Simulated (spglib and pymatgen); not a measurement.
Simulated powder pattern, Co Kα, λ = 1.79026 Å (kinematic, ideal powder, no thermal factors, no anomalous dispersion; the 14 strongest lines at most, above 1 %, up to 2θ = 90°):

```tsv
2θ (°)	I/Imax (%)
35.91	17
38.20	33
38.33	82
38.62	29
39.74	100
41.64	68
41.69	51
45.84	16
54.68	16
58.09	18
70.95	15
71.01	15
74.72	18
84.26	16
```

Task: Pick the candidate that matches the pattern.
(A) Tm2ReC2, Pnma (No. 62), a = 6.5167 Å, b = 5.0364 Å, c = 9.7290 Å, α = β = γ = 90.00°
(B) Tm8Rh5C12, C2/m (No. 12), a = 27.7654 Å, b = 3.4815 Å, c = 7.3456 Å, α = γ = 90.00°, β = 94.42°
(C) Lu2ReC2, Pnma (No. 62), a = 6.4827 Å, b = 4.9893 Å, c = 9.6771 Å, α = β = γ = 90.00°
(D) Tb2ReC2, Pnma (No. 62), a = 6.5822 Å, b = 5.1390 Å, c = 9.9012 Å, α = β = γ = 90.00°

Result: A, Tm2ReC2, Pnma (No. 62), a = 6.5167 Å, b = 5.0364 Å, c = 9.7290 Å, α = β = γ = 90.00°

Other candidates: Lu2ReC2, DFT-relaxed, Materials Project mp-1188244; Tm8Rh5C12, DFT-relaxed, Materials Project mp-1191607; Tb2ReC2, DFT-relaxed, Materials Project mp-972246.

Coordinates from mp-1105554 of the Materials Project (computed, not measured). Worked out with spglib and pymatgen to 0.01 Å.
